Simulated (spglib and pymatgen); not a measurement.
Space group Pm-3m (No. 221); a = b = c = 3.3899 Å, α = β = γ = 90.00°

```json
[
 {"atom": "Ho", "site": "1a", "symmetry": "m-3m", "x": "0.0000", "y": "0.0000", "z": "0.0000"},
 {"atom": "Ir", "site": "1b", "symmetry": "m-3m", "x": "0.5000", "y": "0.5000", "z": "0.5000"}
]
```

In a 2×2×2 supercell of the conventional cell, repeated periodically, the Ho atom at (0.0000, 0.0000, 0.0000) of the first cell is removed; no atom relaxes.

### Question
Which space group has the crystal after this change?

### Answer
Cubic, point group m-3m (order 48, from 48), Pearson symbol cP15. Sites in one of the equivalent settings:

Space group Pm-3m (No. 221); a = b = c = 6.780 Å, α = β = γ = 90.00°

```csv
atom,site,symmetry,x,y,z
Ho,3d,4/mm.m,0.0000,0.0000,0.5000
Ho,3c,4/mm.m,0.0000,0.5000,0.5000
Ho,1b,m-3m,0.5000,0.5000,0.5000
Ir,8g,.3m,0.2500,0.2500,0.2500
```

Structure: Materials Project mp-11476, relaxed with DFT. (spglib and pymatgen; tolerance 0.01 Å.)
